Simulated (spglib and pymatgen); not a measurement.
## NaMgGa(SO$_{4}$)$_{3}$ structure problem

An unreduced description of a crystal follows.

```
CELL_PARAMETERS angstrom
      7.58466    -2.06959    -4.21464
     10.41971     5.89683    -3.02460
      8.04437     1.16480     3.67490
ATOMIC_POSITIONS crystal
  Ga 0.19914 0.84757 0.65878
  Ga 0.19914 0.34757 0.65878
  Mg 0.79494 0.54967 0.25458
  Mg 0.79494 0.04967 0.25458
  Na 0.50174 0.19627 0.96138
  Na 0.50174 0.69627 0.96138
  O  0.14574 0.67707 0.74818
  O  0.89414 0.42867 0.74818
  O  0.29494 0.97567 0.61758
  O  0.87044 0.70757 0.16678
  O  0.28854 0.17707 0.60538
  O  0.29494 0.12367 0.96958
  O  0.85704 0.91237 0.15578
  O  0.48364 0.78577 0.15578
  O  0.28854 0.92867 0.35378
  O  0.48364 0.12487 0.31668
  O  0.15794 0.47567 0.75458
  O  0.14574 0.57147 0.35378
  O  0.85704 0.62487 0.94328
  O  0.69614 0.28577 0.94328
  O  0.70714 0.20757 0.33008
  O  0.50994 0.62367 0.75458
  O  0.09844 0.97957 0.16678
  O  0.89414 0.07147 0.60538
  O  0.69614 0.41237 0.31668
  O  0.15794 0.76067 0.96958
  O  0.50994 0.26067 0.61758
  O  0.70714 0.47957 0.55808
  O  0.09844 0.31627 0.33008
  O  0.87044 0.81627 0.55808
  S  0.00144 0.65407 0.74798
  S  0.28834 0.95187 0.16328
  S  0.28834 0.15407 0.46108
  S  0.00144 0.73877 0.16328
  S  0.70364 0.23877 0.46108
  S  0.70364 0.45187 0.74798
```

Problem. Determine the space group and list the independent atoms.

Solution. Trigonal, point group 3m, Pearson symbol hR36; the primitive cell holds 36 atoms. Sites, in one of the equivalent choices of origin:

Space group R3c, hexagonal axes (No. 161); a = 8.539 Å, b = 8.539 Å, c = 22.303 Å, α = 90.00°, β = 90.00°, γ = 120.00°

| atom | site | symmetry | x | y | z |
|---|---|---|---|---|---|
| Na | 6a | 3. | 0.0000 | 0.0000 | 0.4989 |
| Mg | 6a | 3. | 0.0000 | 0.0000 | 0.3523 |
| Ga | 6a | 3. | 0.0000 | 0.0000 | 0.1502 |
| S | 18b | 1 | 0.0036 | 0.2942 | 0.2509 |
| O | 18b | 1 | 0.2064 | 0.0216 | 0.3038 |
| O | 18b | 1 | 0.0363 | 0.2153 | 0.1950 |
| O | 18b | 1 | 0.1781 | 0.1953 | 0.4103 |
| O | 18b | 1 | 0.1890 | 0.1630 | 0.0893 |

The structure is the DFT-relaxed one (GGA, GGA+U or r2SCAN) of Materials Project entry mp-2714113. Analysis: spglib and pymatgen, 0.01 Å.
